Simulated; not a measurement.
# Stack of 2H-WSSe under 2H-WS2, shifted by a third of the diagonal in a perpendicular field

Aim: how the stack of 2H-WSSe under 2H-WS2, shifted by a third of the diagonal screens a field along its normal, and what the field does to its bands. A positive field points along +c.

Program: an electronic-structure code. Level of theory: plane-wave DFT, PBE-D3(BJ), built-in PAW. Results are calculated unless marked as measured.

### 1. Set-up

The cell holds 6 atoms: 1 Se, 2 W and 3 S. Cell: a = 3.215 Å, b = 3.215 Å, c = 51.180 Å, α = 90.0°, β = 90.0°, γ = 120.0°. Regions: layer 1: 2H-WSSe, 3 atoms (1 Se, 1 W and 1 S); layer 2: 2H-WS2, 3 atoms (2 S and 1 W). Vacuum lies along c.

### 2. Relaxing the slab

The starting cell is a guess, so the in-plane lattice and the atoms are relaxed first, with the slab cut off from its images along the normal.

File input.yaml:

```yaml
crystal:
  lattice:
    - [3.215, 0.0, 0.0]
    - [-1.6075, 2.7842716732, 0.0]
    - [0.0, 0.0, 51.1804330432]
  atoms:
    - { symbol: Se, position: [0.3333333333, 0.6666666667, 0.4015206355] }
    - { symbol: W, position: [0.0, 0.0, 0.4388536517] }
    - { symbol: S, position: [0.3333333333, 0.6666666667, 0.471954053] }
    - { symbol: S, position: [0.6666666667, 0.3333333333, 0.5305702042] }
    - { symbol: W, position: [0.3333333333, 0.6666666667, 0.5645247843] }
    - { symbol: S, position: [0.6666666667, 0.3333333333, 0.5984793645] }
  periodic: [true, true, false]
kpoints:
  mp_grid: { grid: [12, 12, 1] }
hamiltonian:
  xc: pbe
  dispersion: d3bj
scf:
  occupations: { method: fermi_dirac, width: 0.05 }
  convergence: { dr2_threshold: 1.0e-09 }
relax:
  f_tol: 0.004
  max_steps: 90
  cell: {}
output:
  write_potential: true
  write_density: true
  volumetric_format: npy
```

Started as:

```bash
dft run input.yaml --threads 2 --pin off --max-ram 3072MiB --backend cpu --events-out ev --progress --plain --runs-dir out
```

Numbers of over 12 decimals in the logs are rounded to 6 here.

The log of the run:

```text
Warning: relax.cell: scf.convergence.dr2_threshold = 1e-9 eV is looser than the 1.48800743699e-10 eV advised for a relaxation that steers and ends on the stress (1e-10 eV for each atom of the cell: 6, times the square of relax.cell.stress_2d_tol = 0.05 N/m over 20.1 Å (the atoms' height at the walk's start and 5 Å past either face), 2.490e-2 GPa, over a crystal's default 0.05). What an SCF threshold leaves in a stress goes as its square root, and in the free energy as the threshold itself, and one threshold admits the most on a small cell: [figures from the program's tests cut] Set scf.convergence.dr2_threshold to 1.48800743699e-10 eV or tighter. [rest of the remark cut]
Engine: dft, x86_64-unknown-linux-gnu
Pseudopotentials: kind: paw
Pseudopotential: Se, paw, valence charge 16, recommended cutoff 420 eV (normal), Se.paw
Pseudopotential: W, paw, valence charge 14, recommended cutoff 420 eV (normal), W.paw
Pseudopotential: S, paw, valence charge 6, recommended cutoff 420 eV (normal), S.paw
Functional definition: PBE
  parameter kappa = 0.804
  parameter beta = 0.066725
  exchange = pbe_x(kappa = kappa, mu = beta*pi^2/3)
  correlation = pbe_c(beta = beta)
Crystal: 6 atoms, lattice volume = 458.138 Å³
Basis set: ecut = 420 eV, 9111 PW (Γ), exchange–correlation on 48×48×720 points (8 copies of the dense FFT grid, shifted against one another)
Bands: 38, of which v1, the nominal top of the filled ones, is band 31 counted from 1 (30 counted from 0)
Symmetry: 6 space group operations
Space group: P3m1 (ITA 156), of the structure as read, at distance tolerance 7.7e-5 Å
k-points: 19 of 144 (time reversal used)
Non-local potential: Se, projectors of the file, l = 0: 2, l = 1: 2, l = 2: 3, l = 3: 1
Non-local potential: W, projectors of the file, l = 0: 3, l = 1: 2, l = 2: 2, l = 3: 1
Non-local potential: S, projectors of the file, l = 0: 2, l = 1: 2, l = 2: 2
PAW form: soft (Blöchl's): semilocal exchange-correlation on the pseudo side does not see the compensation charge
PAW one-centre angular grid: Se, 590 points (default); XC on 64 Gauss nodes
PAW one-centre angular grid: W, 590 points (default); XC on 64 Gauss nodes
PAW one-centre angular grid: S, 110 points (default); XC on 64 Gauss nodes
Initial density: superposition of atomic densities (neutral atoms: chi_scale 0, normalization atom), corrected by the library's trained network
Initial wavefunctions: pseudopotential atomic-orbital guess
Functional: x = pbe(κ = 0.804, μ = 0.219515), c = pbe(β = 0.066725)
SCF iter   1: F=—  HF=-28950.585218 eV  |F-HF|=—  |Δ(HF+E_count)|=         —  Δρ=3.52e-3  dr2=4.75e-1  ethr=1.77e-3  ⟨swp⟩=13.8  Hψ=4698  notcnv=0
preconditioner: auto → Resta (q_TF=auto, 1.955 Å⁻¹)  ε∞=2.8  [insulator: Δε(μ)=0.981 eV  Ē_g=7.737 eV  σ=0.050 eV  W_gap=1.00  n_scr=30 (ndim 8)  ℏωp=10.4 eV  f_vac=0.729  D(μ)=0.00/eV (n_scr^D=0)  ε∞_Penn≈2.8  vacuum switching on, ρ_ref=4.3e-3 e/Å³]
SCF iter   2: F=—  HF=-28950.666575 eV  |F-HF|=—  |Δ(HF+E_count)|=   8.14e-2  Δρ=5.22e-3  dr2=1.48e0  ethr=7.67e-4  ⟨swp⟩=4.0  Hψ=1345  notcnv=0  defer=26  recentre
SCF iter   3: F=—  HF=-28950.560872 eV  |F-HF|=—  |Δ(HF+E_count)|=   1.06e-1  Δρ=1.64e-3  dr2=1.44e-2  ethr=7.67e-4  ⟨swp⟩=3.5  Hψ=1400  notcnv=0  defer=26
SCF iter   4: F=—  HF=-28950.569105 eV  |F-HF|=—  |Δ(HF+E_count)|=   8.23e-3  Δρ=9.30e-4  dr2=2.72e-2  ethr=2.32e-5  ⟨swp⟩=3.7  Hψ=1772  notcnv=0  defer=26
SCF iter   5: F=—  HF=-28950.567236 eV  |F-HF|=—  |Δ(HF+E_count)|=   1.87e-3  Δρ=3.05e-4  dr2=1.99e-3  ethr=2.32e-5  ⟨swp⟩=2.5  Hψ=1018  notcnv=0  defer=26
SCF iter   6: F=—  HF=-28950.567020 eV  |F-HF|=—  |Δ(HF+E_count)|=   2.16e-4  Δρ=1.54e-4  dr2=2.99e-4  ethr=3.21e-6  ⟨swp⟩=3.1  Hψ=1220  notcnv=0  defer=26
SCF iter   7: F=—  HF=-28950.566997 eV  |F-HF|=—  |Δ(HF+E_count)|=   2.32e-5  Δρ=8.81e-5  dr2=1.21e-4  ethr=4.83e-7  ⟨swp⟩=2.8  Hψ=1405  notcnv=0  defer=26
SCF iter   8: F=—  HF=-28950.566987 eV  |F-HF|=—  |Δ(HF+E_count)|=   9.90e-6  Δρ=1.81e-5  dr2=2.23e-6  ethr=1.94e-7  ⟨swp⟩=3.1  Hψ=1146  notcnv=0  defer=26
SCF iter   9: F=—  HF=-28950.566893 eV  |F-HF|=—  |Δ(HF+E_count)|=   9.38e-5  Δρ=1.75e-5  dr2=5.42e-6  ethr=3.60e-9  ⟨swp⟩=3.4  Hψ=1700  notcnv=0  defer=26
SCF iter  10: F=—  HF=-28950.566892 eV  |F-HF|=—  |Δ(HF+E_count)|=   5.73e-7  Δρ=5.64e-6  dr2=4.77e-7  ethr=3.60e-9  ⟨swp⟩=2.6  Hψ=1082  notcnv=0  defer=26
SCF iter  11: F=—  HF=-28950.566892 eV  |F-HF|=—  |Δ(HF+E_count)|=   3.67e-8  Δρ=1.67e-6  dr2=3.57e-8  ethr=7.69e-10  ⟨swp⟩=2.9  Hψ=1380  notcnv=0  defer=26
SCF iter  12: F=—  HF=-28950.566892 eV  |F-HF|=—  |Δ(HF+E_count)|=   2.37e-8  Δρ=5.19e-7  dr2=2.60e-9  ethr=5.76e-11  ⟨swp⟩=3.5  Hψ=1336  notcnv=0  defer=26
SCF iter  13: F=-28950.566892 eV  HF=-28950.566892 eV  |F-HF|=2.02e-9  |Δ(HF+E_count)|=   8.16e-9  Δρ=1.48e-7  dr2=3.43e-10  ethr=1.61e-12  ⟨swp⟩=12.8  Hψ=5959  notcnv=0
SCF 1 converged in 13 iterations: F = -28950.566892 eV  dr2 = 3.43e-10
  greatest PAW one-centre occupation: 1.000 electrons in one spin orbital (limit 2), on the Se atom at site 0 (counted from 0), in its partial waves of l = 2
relax step   1: F+E_penalty+E_count = -28950.56689238 eV  Δ(F+E_penalty+E_count) = +0.000e0 eV  max|allowed force component| = 2.807e0 eV/Å  Δτ_max = 0.0000 Å  P = -13.078 N/m  Ω = 458.138 Å³  fix = [c, alpha, beta]  reactions: c -0.000 N/m  (13 SCF iters, accepted)
Crystal: 6 atoms, lattice volume = 452.571 Å³
Basis set: ecut = 420 eV, 8967 PW (Γ), exchange–correlation on 48×48×720 points (8 copies of the dense FFT grid, shifted against one another)
Initial density: handed on by an earlier stage of this run
Initial wavefunctions: those handed on with the density
iter 1 solved again at ethr=7.49e-4 eV; its pass at ethr=3.10e-3 eV (dr2=4.64e-1 eV) is discarded
SCF iter   1: F=—  HF=-28951.647109 eV  |F-HF|=—  |Δ(HF+E_count)|=         —  Δρ=7.59e-3  dr2=4.78e-1  ethr=7.49e-4  ⟨swp⟩=2.2  Hψ=5466  notcnv=0
preconditioner: auto → Resta (q_TF=auto, 1.959 Å⁻¹)  ε∞=2.5  [insulator: Δε(μ)=1.362 eV  Ē_g=8.420 eV  σ=0.050 eV  W_gap=1.00  n_scr=30 (ndim 8)  ℏωp=10.5 eV  f_vac=0.738  D(μ)=0.00/eV (n_scr^D=0)  ε∞_Penn≈2.5  vacuum switching on, ρ_ref=5.1e-3 e/Å³]
SCF iter   2: F=—  HF=-28951.595742 eV  |F-HF|=—  |Δ(HF+E_count)|=   5.14e-2  Δρ=4.41e-3  dr2=2.18e-1  ethr=7.49e-4  ⟨swp⟩=3.6  Hψ=1385  notcnv=0
SCF iter   3: F=—  HF=-28951.562549 eV  |F-HF|=—  |Δ(HF+E_count)|=   3.32e-2  Δρ=2.20e-3  dr2=1.96e-2  ethr=3.52e-4  ⟨swp⟩=3.1  Hψ=1276  notcnv=0  defer=17
SCF iter   4: F=—  HF=-28951.562969 eV  |F-HF|=—  |Δ(HF+E_count)|=   4.20e-4  Δρ=9.27e-4  dr2=2.66e-2  ethr=3.16e-5  ⟨swp⟩=3.3  Hψ=1443  notcnv=0  defer=22
[...]
SCF iter   7: F=—  HF=-28951.610040 eV  |F-HF|=—  |Δ(HF+E_count)|=   1.38e-4  Δρ=2.98e-4  dr2=5.06e-4  ethr=3.39e-6  ⟨swp⟩=2.7  Hψ=1087  notcnv=0  defer=23
SCF iter   8: F=—  HF=-28951.609851 eV  |F-HF|=—  |Δ(HF+E_count)|=   1.89e-4  Δρ=5.76e-5  dr2=1.92e-5  ethr=8.15e-7  ⟨swp⟩=3.4  Hψ=1521  notcnv=0  defer=23
SCF iter   9: F=—  HF=-28951.609944 eV  |F-HF|=—  |Δ(HF+E_count)|=   9.21e-5  Δρ=2.18e-5  dr2=5.38e-6  ethr=3.10e-8  ⟨swp⟩=3.6  Hψ=1694  notcnv=0  defer=23
SCF iter  10: F=—  HF=-28951.609816 eV  |F-HF|=—  |Δ(HF+E_count)|=   1.28e-4  Δρ=8.59e-6  dr2=6.92e-7  ethr=8.68e-9  ⟨swp⟩=3.1  Hψ=1246  notcnv=0  defer=24
SCF iter  11: F=—  HF=-28951.609816 eV  |F-HF|=—  |Δ(HF+E_count)|=   4.49e-8  Δρ=2.24e-6  dr2=2.84e-8  ethr=1.12e-9  ⟨swp⟩=3.3  Hψ=1455  notcnv=0  defer=24
SCF iter  12: F=—  HF=-28951.609816 eV  |F-HF|=—  |Δ(HF+E_count)|=   4.71e-8  Δρ=8.58e-7  dr2=1.64e-8  ethr=4.59e-11  ⟨swp⟩=3.1  Hψ=1544  notcnv=0  defer=24
SCF iter  13: F=—  HF=-28951.609816 eV  |F-HF|=—  |Δ(HF+E_count)|=   3.41e-9  Δρ=4.81e-7  dr2=8.50e-9  ethr=2.65e-11  ⟨swp⟩=2.9  Hψ=1052  notcnv=0  defer=24
SCF iter  14: F=—  HF=-28951.609816 eV  |F-HF|=—  |Δ(HF+E_count)|=  7.09e-10  Δρ=2.63e-7  dr2=2.17e-9  ethr=1.37e-11  ⟨swp⟩=2.8  Hψ=1285  notcnv=0  defer=24
SCF iter  15: F=-28951.609816 eV  HF=-28951.609816 eV  |F-HF|=3.17e-10  |Δ(HF+E_count)|=  7.46e-10  Δρ=1.24e-7  dr2=3.53e-10  ethr=1.61e-12  ⟨swp⟩=12.7  Hψ=5430  notcnv=0
SCF 3 converged in 15 iterations: F = -28951.609816 eV  dr2 = 3.53e-10
relax step   3: F+E_penalty+E_count = -28951.60981608 eV  Δ(F+E_penalty+E_count) = -4.938e-2 eV  max|allowed force component| = 1.194e-1 eV/Å  Δτ_max = 0.1941 Å  P = +0.260 N/m  Ω = 449.046 Å³  energy of the carried Pulay correction = +3.338e-4 eV  fix = [c, alpha, beta]  reactions: c +0.000 N/m  (15 SCF iters, accepted)
[...]
relax step   4: F+E_penalty+E_count = -28951.60959719 eV  Δ(F+E_penalty+E_count) = +2.189e-4 eV  max|allowed force component| = 4.410e-2 eV/Å  Δτ_max = 0.1030 Å  P = +0.077 N/m  Ω = 450.861 Å³  energy of the carried Pulay correction = +2.667e-4 eV  fix = [c, alpha, beta]  (14 SCF iters, rejected (line search))
[...]
relax step   5: F+E_penalty+E_count = -28951.61238740 eV  Δ(F+E_penalty+E_count) = -2.571e-3 eV  max|allowed force component| = 4.336e-3 eV/Å  Δτ_max = 0.0392 Å  P = +0.088 N/m  Ω = 450.388 Å³  energy of the carried Pulay correction = +2.842e-4 eV  fix = [c, alpha, beta]  reactions: c +0.000 N/m  (12 SCF iters, accepted)
[...]
relax step   6: F+E_penalty+E_count = -28951.61251342 eV  Δ(F+E_penalty+E_count) = -1.260e-4 eV  max|allowed force component| = 3.254e-3 eV/Å  Δτ_max = 0.0134 Å  P = -0.007 N/m  Ω = 450.699 Å³  energy of the carried Pulay correction = +2.727e-4 eV  fix = [c, alpha, beta]  reactions: c -0.000 N/m  (11 SCF iters, accepted)
Initial wavefunctions: pseudopotential atomic-orbital guess (no wavefunctions were taken with the density)
iter 1 solved again at ethr=1.31e-7 eV; its pass at ethr=3.10e-3 eV (dr2=8.14e-5 eV) is discarded
SCF iter   1: F=—  HF=-28951.612370 eV  |F-HF|=—  |Δ(HF+E_count)|=         —  Δρ=1.38e-5  dr2=1.23e-7  ethr=1.31e-7  ⟨swp⟩=6.8  Hψ=8937  notcnv=0
preconditioner: auto → Resta (q_TF=auto, 1.960 Å⁻¹)  ε∞=2.5  [insulator: Δε(μ)=1.173 eV  Ē_g=8.511 eV  σ=0.050 eV  W_gap=1.00  n_scr=30 (ndim 8)  ℏωp=10.5 eV  f_vac=0.745  D(μ)=0.00/eV (n_scr^D=0)  ε∞_Penn≈2.5  vacuum switching on, ρ_ref=5.3e-3 e/Å³]
SCF iter   2: F=—  HF=-28951.612191 eV  |F-HF|=—  |Δ(HF+E_count)|=   1.79e-4  Δρ=7.01e-6  dr2=3.26e-8  ethr=1.98e-10  ⟨swp⟩=4.8  Hψ=2309  notcnv=0
SCF iter   3: F=—  HF=-28951.612191 eV  |F-HF|=—  |Δ(HF+E_count)|=   2.33e-8  Δρ=1.31e-6  dr2=4.31e-8  ethr=5.25e-11  ⟨swp⟩=2.8  Hψ=1473  notcnv=0
SCF iter   4: F=—  HF=-28951.612191 eV  |F-HF|=—  |Δ(HF+E_count)|=   3.86e-9  Δρ=5.86e-7  dr2=3.23e-9  ethr=5.25e-11  ⟨swp⟩=3.0  Hψ=1140  notcnv=0
SCF iter   5: F=-28951.612191 eV  HF=-28951.612191 eV  |F-HF|=2.40e-10  |Δ(HF+E_count)|=  3.20e-10  Δρ=2.75e-7  dr2=3.59e-10  ethr=1.61e-12  ⟨swp⟩=17.8  Hψ=6628  notcnv=0
SCF 7 converged in 5 iterations: F = -28951.612191 eV  dr2 = 3.59e-10
relax step   7: F+E_penalty+E_count = -28951.61219146 eV  Δ(F+E_penalty+E_count) = +3.220e-4 eV  max|allowed force component| = 3.195e-3 eV/Å  Δτ_max = 0.0000 Å  P = -0.003 N/m  Ω = 450.699 Å³  fix = [c, alpha, beta]  reactions: c -0.000 N/m  stress off target by 2.55e-3 N/m on what of the cell is left free  SCF on the basis re-selected at this cell (its energy is not comparable with the rows above)  (5 SCF iters)
basis re-selected at this cell: Δ(F+E_penalty+E_count) = +3.220e-4 eV, ΔP = +0.005 N/m vs the last step (what re-selecting the basis moved, of the pressure what is left beyond the Pulay correction that the steps carried, after the strain that the cell walked since its last selection, with what the two solves' SCF thresholds leave and, on support functions, any second-order correction that the steps lacked; it is no m [...]
SCF converged after 5 iterations
Free energy (F): -28951.612191 eV
Harris-Foulkes:  -28951.612191 eV  (|F-HF|=2.40e-10)
Internal energy: -28951.612191 eV  (E = F + TS)
E sigma→0 (E₀):  -28951.612191 eV
Entropy (-TS):   -0.000000 eV (-0.000 meV/atom)
Fermi energy:    -4.278206 eV
--- Per-component energies (eV) ---
  E_band       = -1754.356269
  E_kinetic    = 1344.911312
  E_local      = -354819.287239  (includes V_loc(G=0)·N_el)
  E_nonlocal   = -509.024383
  E_hartree    = 176558.419095
  E_xc         = -931.797026
  E_vxc        = -841.330639  (∫ρ·V_xc dr)
  E_paw        = -20837.387916  (= ΣΔE_a)
  E_vpaw       = -46.460055  (= ΣTr[D̂ρ^β])
  E_aug_tail   = -0.000717  (compensation charges beyond the density's cutoff)
  E_ewald      = 170244.823581
  E_disp       = -2.268898  (pairwise vdW)
  E_smearing   = -0.000000  (= −TS)
  E_closure    = -0.000000  (closes the sum)
  Σ components = -28951.612191   (vs F -28951.612191, Δ=0.00e0)
--- Forces (eV/Å), atoms counted from 1 ---
  atom   1  Se     0.00000000    -0.00000000     0.00090461
  atom   2  W      0.00000000     0.00000000    -0.00104062
  atom   3  S      0.00000000     0.00000000    -0.00149430
  atom   4  S      0.00000000    -0.00000000     0.00319410
  atom   5  W      0.00000000     0.00000000     0.00142551
  atom   6  S      0.00000000     0.00000000    -0.00299268
  max |Σ_I F_I| component: 3.38e-6 eV/Å
--- 2D stress c σ (N/m, compression-positive) ---
       -0.002550       0.000000      -0.000000
       -0.000000      -0.002550       0.000000
       -0.000000       0.000000      -0.000000
  P = ½ c Tr σ = -0.0025 N/m
--- Band table (eV; the first three rows and the last of 19) ---
  k-point 0: bands = [... 27 lower, -6.4477, -6.4477, -5.7279, -4.8157, -2.5448, -2.5448, -2.4144, -2.4144, ... 3 higher]
  k-point 1: bands = [... 27 lower, -6.6053, -6.5125, -5.7357, -4.9974, -2.6311, -2.6012, -2.5033, -2.4648, ... 3 higher]
  k-point 2: bands = [... 27 lower, -6.8683, -6.6536, -5.8764, -5.5258, -3.1843, -2.8892, -2.7232, -2.5934, ... 3 higher]
  k-point 18: bands = [... 27 lower, -7.7811, -7.7316, -5.4103, -5.3160, -3.6171, -3.3700, -2.3766, -2.1010, ... 3 higher]
  the weakly bound empty levels are not read free of the cell's end (no_gap_told)
--- Relaxed structure (6 steps of the walk, 5 accepted, 1 SCFs on fresh bases) ---
  F+E_penalty+E_count = -28951.61219146 eV   max|allowed force component| = 3.195e-3 eV/Å   (the final SCF, on the basis selected at the relaxed cell)
  cell:  # Å, volume = 450.6987 Å³
    - [3.188790, 0, 0]
    - [-1.594395, 2.761573, 0]
    - [0, 0, 51.1804330432]
  atoms:
    - { symbol: Se, position: [0.333333, 0.666667, 0.409080] }
    - { symbol: W, position: [-1.3743839935868241e-17, -3.3923481307901146e-17, 0.442893] }
    - { symbol: S, position: [0.333333, 0.666667, 0.473183] }
    - { symbol: S, position: [0.666667, 0.333333, 0.529697] }
    - { symbol: W, position: [0.333333, 0.666667, 0.560233] }
    - { symbol: S, position: [0.666667, 0.333333, 0.590816] }
```

Run time: 5.6 min. Hardware: 2 threads of Intel Xeon at 2.50GHz (Skylake/Cascade Lake), shared host; peak memory 0.81 GiB; 11 min of CPU time.

The steps of the relaxation:

| step | energy less that of the first step (eV) | largest force component (eV/Å) | volume (Å³) |
| --- | --- | --- | --- |
| 1 | 0.0000 | 2.8069 | 458.14 |
| 2 | -0.9935 | 0.9960 | 452.57 |
| 3 | -1.0429 | 0.1194 | 449.05 |
| 4 | -1.0427 | 0.0441 | 450.86 |
| 5 | -1.0455 | 0.0043 | 450.39 |
| 6 | -1.0456 | 0.0033 | 450.70 |
| 7* | -1.0453 | 0.0032 | 450.70 |

Relaxation steps marked * repeat the geometry before them on a plane-wave basis chosen anew for their cell, so energy and pressure can jump there. Relaxation step 4 was tried and not accepted.

The run keeps the 6 symmetry operations that it works with, so distortions that break them were not tested.

| cell as run | before | after | change |
| --- | --- | --- | --- |
| a (Å) | 3.215 | 3.189 | -0.8 % |
| b (Å) | 3.215 | 3.189 | -0.8 % |

The atoms that moved most (Å, along periodic axes as changes of fractional coordinates times the final cell, across vacuum about the mean position):

```csv
atom,dx,dy,dz,length
S6,0.000,0.000,-0.392,0.392
Se1,0.000,0.000,0.387,0.387
W5,0.000,0.000,-0.220,0.220
W2,0.000,0.000,0.207,0.207
S3,0.000,0.000,0.063,0.063
S4,0.000,0.000,-0.045,0.045
```

Final coordinates:

```xyz
6
Lattice="3.1888 0.0000 0.0000 -1.5944 2.7616 0.0000 0.0000 0.0000 51.1804" Properties=species:S:1:pos:R:3
Se    0.0000    1.8410   20.9369
W     0.0000    0.0000   22.6675
S     0.0000    1.8410   24.2177
S     1.5944    0.9205   27.1101
W     0.0000    1.8410   28.6729
S     1.5944    0.9205   30.2382
```

The lattice constant a goes from 3.215 to 3.189 Å.

(Part 1 of 2 ends here.)

[Logs are printed without paths, hosts, clocks, repeated set-up lines and the standing remarks that a program may print on its own settings, such as how far it seeks lower states.]

[Hosts, paths, dates, database ids (printed as entryN), source tags and the programs' standing remarks are cut or masked in the printed files.]

[Maps of the electrostatic potential energy from the program leave out the sawtooth potential of an applied field or a dipole correction, so their vacuum need not be flat; planar profiles and work functions include it.]
